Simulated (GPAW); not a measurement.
**K3Zn: optical spectrum from first principles**

Aim: the dielectric function of K3Zn, and the optical constants that follow from it.

Method: DFT, PBE, plane-wave PAW (GPAW data sets), scalar-relativistic, RPA, optical limit, in GPAW 26.7.0.

## Step 1: The structure

The structure is cubic, space group Fm-3m (No. 225). Conventional cell: a = 9.387 Å, b = 9.387 Å, c = 9.387 Å, α = 90.00°, β = 90.00°, γ = 90.00°. Zn has 8 K at 4.06 Å nearest. Nearest to K lie 8 K at 4.06 Å. Nearest to K lie 4 Zn at 4.06 Å and 4 K at 4.06 Å. Farther neighbours are not listed.

## Step 2: Ground state

First the ground state: is it a metal or has it a gap?

This step: DFT, PBE, plane-wave PAW (GPAW data sets), scalar-relativistic, ground state (GPAW 26.7.0).

gs.py

```python
from ase import Atoms
from ase.dft.bandgap import bandgap
from gpaw import GPAW, PW, FermiDirac

atoms = Atoms(['Zn', 'K', 'K', 'K'],
              cell=[[0.000000000000, 4.693611000000, 4.693611000000],
                    [4.693611000000, 0.000000000000, 4.693611000000],
                    [4.693611000000, 4.693611000000, 0.000000000000]],
              scaled_positions=[[0.000000000000, 0.000000000000, 0.000000000000],
                                [0.500000000000, 0.500000000000, 0.500000000000],
                                [0.250000000000, 0.250000000000, 0.250000000000],
                                [0.750000000000, 0.750000000000, 0.750000000000]],
              pbc=[True, True, True])
atoms.calc = GPAW(mode=PW(400), xc='PBE', kpts={'size': (4, 4, 4), 'gamma': True},
                  occupations=FermiDirac(0.05), maxiter=150, txt='gs.txt')
print('energy (eV)', atoms.get_potential_energy())
print('Fermi level (eV)', atoms.calc.get_fermi_level())
print('valence electrons', atoms.calc.get_number_of_electrons())
print('gap (eV)', bandgap(atoms.calc, output=None)[0])
print('direct gap (eV)', bandgap(atoms.calc, direct=True, output=None)[0])
atoms.calc.write('gs.gpw')
```

The run is started by

```bash
OMP_NUM_THREADS=1 python gs.py
```

Numbers of over 12 decimals in the logs are rounded to 6 here.

Log:

```text
__  _  _
 | _ |_)|_||  |
 |__||  | ||/\| - 26.7.0

Versions:
  Python: 3.12.14
  ASE:    3.29.0
  Numpy:  2.5.5
  Scipy:  1.18.1
  Libxc:  7.0.0

Input parameters:
  mode=PW(ecut=400.0),
  kpts=MonkhorstPack(size=(4, 4, 4), gamma=True),
  maxiter=150,
  occupations=Occupations(name='fermi-dirac', width=0.05, fixmagmom=False),
  xc=XC(name='PBE')

Diagonalizing LCAO Hamiltonian
Converting LCAO to pw mode

                             K

                      K

              K

       Zn

Atoms  # Å, Bohr magnetons
|   | symbol |        x |        y |        z |    initial magnetic moments |
| 0 |     Zn | 0.000000 | 0.000000 | 0.000000 | ( 0.0000,  0.0000,  0.0000) |
| 1 |      K | 4.693611 | 4.693611 | 4.693611 | ( 0.0000,  0.0000,  0.0000) |
| 2 |      K | 2.346805 | 2.346805 | 2.346805 | ( 0.0000,  0.0000,  0.0000) |
| 3 |      K | 7.040416 | 7.040416 | 7.040416 | ( 0.0000,  0.0000,  0.0000) |

Unit cell  # Å
| periodic |        x |        y |        z |  lengths |    angles |
|      yes | 0.000000 | 4.693611 | 4.693611 | 6.637768 | 60.000000 |
|      yes | 4.693611 | 0.000000 | 4.693611 | 6.637768 | 60.000000 |
|      yes | 4.693611 | 4.693611 | 0.000000 | 6.637768 | 60.000000 |

Number of symmetries: 48
Symmetry operations  # r_c * U_cc + t_c -> r_c
|    | kind |            matrix            |
|  0 |  σ   |  1, 0, 0,  1, 0,-1,  1,-1, 0 |
|  1 |  C2  |  1, 0, 0,  1,-1, 0,  1, 0,-1 |
|  2 |  E   |  1, 0, 0,  0, 1, 0,  0, 0, 1 |
|  3 |  σ   |  1, 0, 0,  0, 0, 1,  0, 1, 0 |
|  4 |  C4  |  1, 0,-1,  1, 0, 0,  1,-1, 0 |
|  5 |  S6  |  1, 0,-1,  1,-1, 0,  1, 0, 0 |
|  6 |  σ   |  1, 0,-1,  0, 1,-1,  0, 0,-1 |
|  7 |  C3  |  1, 0,-1,  0, 0,-1,  0, 1,-1 |
|  8 |  S6  |  1,-1, 0,  1, 0, 0,  1, 0,-1 |
|  9 |  C4  |  1,-1, 0,  1, 0,-1,  1, 0, 0 |
| 10 |  C3  |  1,-1, 0,  0,-1, 1,  0,-1, 0 |
| 11 |  σ   |  1,-1, 0,  0,-1, 0,  0,-1, 1 |
| 12 |  σ   |  0, 1, 0,  1, 0, 0,  0, 0, 1 |
| 13 |  C4  |  0, 1, 0,  0, 1,-1, -1, 1, 0 |
| 14 |  C3  |  0, 1, 0,  0, 0, 1,  1, 0, 0 |
| 15 |  S6  |  0, 1, 0, -1, 1, 0,  0, 1,-1 |
| 16 |  C2  |  0, 1,-1,  1, 0,-1,  0, 0,-1 |
| 17 |  σ   |  0, 1,-1,  0, 1, 0, -1, 1, 0 |
| 18 |  S4  |  0, 1,-1,  0, 0,-1,  1, 0,-1 |
| 19 |  C4  |  0, 1,-1, -1, 1, 0,  0, 1, 0 |
| 20 |  C3  |  0, 0, 1,  1, 0, 0,  0, 1, 0 |
| 21 |  σ   |  0, 0, 1,  0, 1, 0,  1, 0, 0 |
| 22 |  S6  |  0, 0, 1,  0,-1, 1, -1, 0, 1 |
| 23 |  C4  |  0, 0, 1, -1, 0, 1,  0,-1, 1 |
| 24 |  S4  |  0, 0,-1,  1, 0,-1,  0, 1,-1 |
| 25 |  C3  |  0, 0,-1,  0, 1,-1,  1, 0,-1 |
| 26 |  C2  |  0, 0,-1,  0,-1, 0, -1, 0, 0 |
| 27 |  S6  |  0, 0,-1, -1, 0, 0,  0,-1, 0 |
| 28 |  S4  |  0,-1, 1,  1,-1, 0,  0,-1, 0 |
| 29 |  C4  |  0,-1, 1,  0, 0, 1, -1, 0, 1 |
| 30 |  C2  |  0,-1, 1,  0,-1, 0,  1,-1, 0 |
| 31 |  σ   |  0,-1, 1, -1, 0, 1,  0, 0, 1 |
| 32 |  C3  |  0,-1, 0,  1,-1, 0,  0,-1, 1 |
| 33 |  S6  |  0,-1, 0,  0, 0,-1, -1, 0, 0 |
| 34 |  S4  |  0,-1, 0,  0,-1, 1,  1,-1, 0 |
| 35 |  C2  |  0,-1, 0, -1, 0, 0,  0, 0,-1 |
| 36 |  C2  | -1, 1, 0,  0, 1, 0,  0, 1,-1 |
| 37 |  S6  | -1, 1, 0,  0, 1,-1,  0, 1, 0 |
| 38 |  S4  | -1, 1, 0, -1, 0, 1, -1, 0, 0 |
| 39 |  C3  | -1, 1, 0, -1, 0, 0, -1, 0, 1 |
| 40 |  S6  | -1, 0, 1,  0, 0, 1,  0,-1, 1 |
| 41 |  C2  | -1, 0, 1,  0,-1, 1,  0, 0, 1 |
| 42 |  C3  | -1, 0, 1, -1, 1, 0, -1, 0, 0 |
| 43 |  S4  | -1, 0, 1, -1, 0, 0, -1, 1, 0 |
| 44 |  C2  | -1, 0, 0,  0, 0,-1,  0,-1, 0 |
| 45 |  i   | -1, 0, 0,  0,-1, 0,  0, 0,-1 |
| 46 |  σ   | -1, 0, 0, -1, 1, 0, -1, 0, 1 |
| 47 |  C2  | -1, 0, 0, -1, 0, 1, -1, 1, 0 |

BZ-sampling:
  Number of BZ points: 64
  Number of IBZ points: 8

  Monkhorst-Pack size: [4, 4, 4]
  Monkhorst-Pack shift: [0.125, 0.125, 0.125]

K-points  # in reciprocal-cell coordinates
|   |                                coordinates |     weight |
| 0 | (  0.00000000,   0.00000000,   0.00000000) | 0.01562500 |
| 1 | (  0.25000000,   0.25000000,   0.00000000) | 0.09375000 |
| 2 | (  0.25000000,   0.25000000,   0.25000000) | 0.12500000 |
| 3 | (  0.50000000,   0.25000000,  -0.25000000) | 0.09375000 |
| 4 | (  0.50000000,   0.25000000,   0.25000000) | 0.18750000 |
| 5 | (  0.50000000,   0.50000000,   0.00000000) | 0.04687500 |
| 6 | (  0.50000000,   0.50000000,   0.25000000) | 0.37500000 |
| 7 | (  0.50000000,   0.50000000,   0.50000000) | 0.06250000 |

Plane wave coefficients: 3812
Cutoff: 400.0 eV

Spin-components: 1 (collinear spins)
Bands:           24
Projectors:      21
Spin-degeneracy: 2
Datatype:        complex128

Parallelization:
  kpt:    1
  domain: 1
  band:   1

Density:
  Valence electrons: 39.0
  Components: 1
  Grid points: [32 32 32]
  Charge: 0.0  # |e|

Potential:
  Grid points: [32 32 32]

species:
  Zn:
    name:    Zinc
    id:
    Z:       30.0
    valence: 12
    core:    18
    charge:  0.0  # [|e|]
    compensation charges:
      type: gauss
      rc: 0.37  # [Å]
      lmax: 2
    cutoffs:
      filter: 2.14  # [Å]
      core: 2.28  # [Å]
    projectors
    | kind |    occ | energy [eV] | rcut [Å] |
    |   4s |  2.000 |      -5.977 |    1.286 |
    |   4p |  0.000 |      -1.117 |    1.270 |
    |   3d | 10.000 |     -10.142 |    1.180 |
    |    s |        |      21.234 |    1.286 |
    |    p |        |      26.095 |    1.270 |
    |    d |        |      17.070 |    1.180 |

    Using partial waves for Zn as LCAO basis

  K:
    name:    Potassium
    id:
    Z:       19.0
    valence: 9
    core:    10
    charge:  0.0  # [|e|]
    compensation charges:
      type: gauss
      rc: 0.35  # [Å]
      lmax: 2
    cutoffs:
      filter: 1.91  # [Å]
      core: 1.27  # [Å]
    projectors
    | kind |    occ | energy [eV] | rcut [Å] |
    |   3s |  2.000 |     -35.338 |    1.122 |
    |   4s |  1.000 |      -2.319 |    1.122 |
    |   3p |  6.000 |     -18.813 |    1.106 |
    |    p |        |       8.398 |    1.106 |
    |    d |        |       0.000 |    0.937 |

    Using partial waves for K as LCAO basis

Reference energy: -98008.086308  # eV

eigensolver:
  PPCG
  Converge bands: occupied
  niter=2

density mixing:
  MSR1-Mixer
  Pratt-step length: 0.05
  Maximum mixing coefficient: 0.75
  Old densities: 10
  SVD Regularization: 0.005
  Good broyden scale: 1.0
  Trust region scale: 1.0
  Backstep threshold: 4.0
  History deletion threshold: 6.0
  Fourier metric: weight=20.0, sigma=0.015

occupation numbers:
  Fermi-Dirac:
    width: 0.0500  # eV

poisson solver:
  ecut: 3200.0  # eV

xc functional:
  name: PBE with 2 nearest neighbor stencil

convergence criteria:
- Maximum [total energy] change in last 3 cyles: 0.0005 eV / valence electron
- Maximum integral of absolute [dens]ity change: 0.0001 electrons / valence electron
- Maximum integral of absolute [eigenst]ate change: 4e-08 eV^2 / valence electron
maximum number of iterations: 150

SCF iterations
|iter     |      energy | eigst |  dens |
|iter:   1||   -4.637894 | -0.16 |       |
|iter:   2||   -4.545682 | -1.83 | -1.40 |
|iter:   3||   -4.052134 | -1.43 | -1.44 |
|iter:   4||   -4.048166 | -2.03 | -1.86 |
|iter:   5||   -4.050096c| -4.06 | -2.18 |
|iter:   6||   -4.050147c| -4.25 | -2.98 |
|iter:   7||   -4.050133c| -5.21 | -3.69 |
|iter:   8||   -4.050136c| -4.98 | -3.92 |
|iter:   9||   -4.050136c| -5.79 | -4.62c|
|iter:  10||   -4.050136c| -6.50 | -5.38c|
|iter:  11||   -4.050136c| -7.38 | -5.76c|
|iter:  12||   -4.050136c| -7.53c| -6.35c|

Converged in 12 steps
SCF loop duration: 14.342 s (1.195 s/step)
Energy contributions relative to reference atoms: (reference = -98008.086308)

Energy contributions:
  Kinetic:          -8.576096
  Coulomb:          11.439649
  Zero:             -1.775488
  External:          0.000000
  Xc:               -5.118572
  Entropy:          -0.039257
  Spinorbit:         0.000000
  ----------------------------
  Free energy:      -4.069765
  Extrapolated:     -4.050136

dipole moment: (-18.099166, -18.099166, -18.099166)  # |e|*Ang

Fermi level: 1.682
Eigenvalues  # (at kpt = [0.000, 0.000, 0.000])
| band index |      eig [eV] | occ [0-2] |
|          0 |       -30.475 |     2.000 |
|        ... |               |           |
|         10 |       -13.643 |     2.000 |
|         11 |       -13.643 |     2.000 |
|         12 |        -5.193 |     2.000 |
|         13 |        -5.193 |     2.000 |
|         14 |        -5.193 |     2.000 |
|         15 |        -5.190 |     2.000 |
|         16 |        -5.190 |     2.000 |
|         17 |        -2.161 |     2.000 |
|         18 |         1.988 |     0.004 |
|         19 |         2.652 |     0.000 |
|         20 |         2.652 |     0.000 |
|         21 |         2.652 |     0.000 |
|         22 |         5.112 |     0.000 |
|         23 |         5.740 |     0.000 |

No gap
No difference between direct/indirect transitions

--- standard output ---
energy (eV) -4.050136
Fermi level (eV) 1.682397
valence electrons 39.0
gap (eV) 0.0
direct gap (eV) 0.0
```

The job ended after 16 s (1 thread of Arm Neoverse V1, shared host; peak memory 0.19 GiB).

This step gave:

```
energy       : -4.050 eV
Fermi energy : 1.682 eV
electrons    : 39
```

There are states at the Fermi level within the smearing, so the occupations stay smeared and the carriers get a Drude term.

## Step 3: Bands for the response

The response needs many more empty bands than the density does.

This step: DFT, PBE, plane-wave PAW (GPAW data sets), scalar-relativistic, bands at fixed density (GPAW 26.7.0).

nscf.py

```python
from ase.dft.bandgap import bandgap
from gpaw import GPAW, FermiDirac

calc = GPAW('gs.gpw').fixed_density(kpts={'size': (8, 8, 8), 'gamma': True}, nbands=119, convergence={'bands': 113},
                                    occupations=FermiDirac(0.05), txt='nscf.txt')
print('gap (eV)', bandgap(calc, output=None)[0])
print('direct gap (eV)', bandgap(calc, direct=True, output=None)[0])
print('top band over the Fermi level (eV)', min(calc.get_eigenvalues(kpt=k)[112] for k in range(len(calc.get_ibz_k_points()))) - calc.get_fermi_level())
calc.write('full.gpw', mode='all')
```

The run is started by

```bash
OMP_NUM_THREADS=1 python nscf.py
```

Log:

```text
Diagonalizing LCAO Hamiltonian
Converting LCAO to pw mode
convergence criteria:
- Maximum integral of absolute [eigenst]ate change: 4e-08 eV^2 / valence electron
maximum number of iterations: 150

SCF iterations
|iter     |      energy | eigst |  dens |
|iter:   1||             | +4.02 |       |
|iter:   2||             | +3.07 |       |
|iter:   3||             | +2.26 |       |
|iter:   4||             | +1.63 |       |
|iter:   5||             | +1.22 |       |
|iter:   6||             | +0.84 |       |
|iter:   7||             | +0.49 |       |
|iter:   8||             | +0.01 |       |
|iter:   9||             | -0.46 |       |
|iter:  10||             | -0.97 |       |
|iter:  11||             | -1.46 |       |
|iter:  12||             | -1.99 |       |
|iter:  13||             | -2.53 |       |
|iter:  14||             | -3.04 |       |
|iter:  15||             | -3.50 |       |
|iter:  16||             | -3.94 |       |
|iter:  17||             | -4.40 |       |
|iter:  18||             | -4.88 |       |
|iter:  19||             | -5.31 |       |
|iter:  20||             | -5.76 |       |
|iter:  21||             | -6.19 |       |
|iter:  22||             | -6.64 |       |
|iter:  23||             | -6.97 |       |
|iter:  24||             | -7.32 |       |
|iter:  25||             | -7.47c|       |
SCF steps: 25
  __  _  _
 | _ |_)|_||  |
 |__||  | ||/\| - 26.7.0

Versions:
  Python: 3.12.14
  ASE:    3.29.0
  Numpy:  2.5.5
  Scipy:  1.18.1
  Libxc:  7.0.0

Input parameters:
  mode=PW(ecut=400.0),
  convergence={'bands': 113},
  gpts=array([32, 32, 32]),
  kpts=MonkhorstPack(size=(8, 8, 8), gamma=True),
  maxiter=150,
  nbands=119,
  occupations=Occupations(name='fermi-dirac', width=0.05, fixmagmom=False),
  parallel={},
  xc=XC(name='PBE')

--- standard output ---
gap (eV) 0.0
direct gap (eV) 0.0
top band over the Fermi level (eV) 27.862645
```

Elapsed: 9.1 min, on 1 thread; peak memory 0.42 GiB.

(Part 1 of 2 ends here.)

[Machine, clock and banner lines and Python warnings are left out of the logs.]

[Logs are printed without paths, hosts, clocks, repeated set-up lines and the standing remarks that a program may print on its own settings, such as how far it seeks lower states.]

[Hosts, paths, dates, database ids (printed as entryN), source tags and the programs' standing remarks are cut or masked in the printed files.]
